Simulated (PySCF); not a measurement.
Gas-phase reaction: 2 (CH3)2Si + i-Si4H10 + C2H2 (acetylene) ⇌ 6 CH3SiH

Computed with PySCF and rigid-rotor harmonic-oscillator thermochemistry at 1 bar. † marks an energy on the PBE0/def2-TZVP geometry and frequencies; other levels use their own. CCSD(T) freezes the core. 6-31G* has spherical d functions here. All species are closed-shell singlets. B3LYP is the form with VWN-RPA correlation. No R ln 2 is added for the mirror-image form of (CH3)2Si. (CH3)2Si, CH3SiH: computed as isolated molecules; such fragments, hydroxides, amides, oligomers or adducts are transient or little studied in the gas. CCSD(T) isn't extrapolated to the basis-set limit. The harmonic model lacks anharmonicity and excited electronic states, which grow with temperature; levels with a mode under 35 cm⁻¹ are left out. Internal rotation in (CH3)2Si, i-Si4H10, CH3SiH is treated as a harmonic vibration of one conformer, which makes the entropy rough.

ΔH° and ΔS° at 298 K: B3LYP/6-31G* 522 kJ, 345 J/K; B3LYP/def2-TZVP† 543 kJ, 364 J/K; BLYP/def2-TZVP† 520 kJ, 364 J/K; CCSD(T)/def2-SVP† 551 kJ, 364 J/K.

Task: With the heat capacities included, give log10 K (1 bar) at 500, 800, 1400, 2000, 2500 K from B3LYP/6-31G*, B3LYP/def2-TZVP†, BLYP/def2-TZVP†, CCSD(T)/def2-SVP†.

Result: 
```json
[
 {"T (K)": "500", "B3LYP/6-31G*": "-36.7", "B3LYP/def2-TZVP†": "-37.9", "BLYP/def2-TZVP†": "-35.5", "CCSD(T)/def2-SVP†": "-38.7"},
 {"T (K)": "800", "B3LYP/6-31G*": "-16.7", "B3LYP/def2-TZVP†": "-17.1", "BLYP/def2-TZVP†": "-15.6", "CCSD(T)/def2-SVP†": "-17.6"},
 {"T (K)": "1400", "B3LYP/6-31G*": "-2.9", "B3LYP/def2-TZVP†": "-2.7", "BLYP/def2-TZVP†": "-1.8", "CCSD(T)/def2-SVP†": "-3.0"},
 {"T (K)": "2000", "B3LYP/6-31G*": "2.3", "B3LYP/def2-TZVP†": "2.8", "BLYP/def2-TZVP†": "3.4", "CCSD(T)/def2-SVP†": "2.6"},
 {"T (K)": "2500", "B3LYP/6-31G*": "4.6", "B3LYP/def2-TZVP†": "5.2", "BLYP/def2-TZVP†": "5.7", "CCSD(T)/def2-SVP†": "5.1"}
]
```
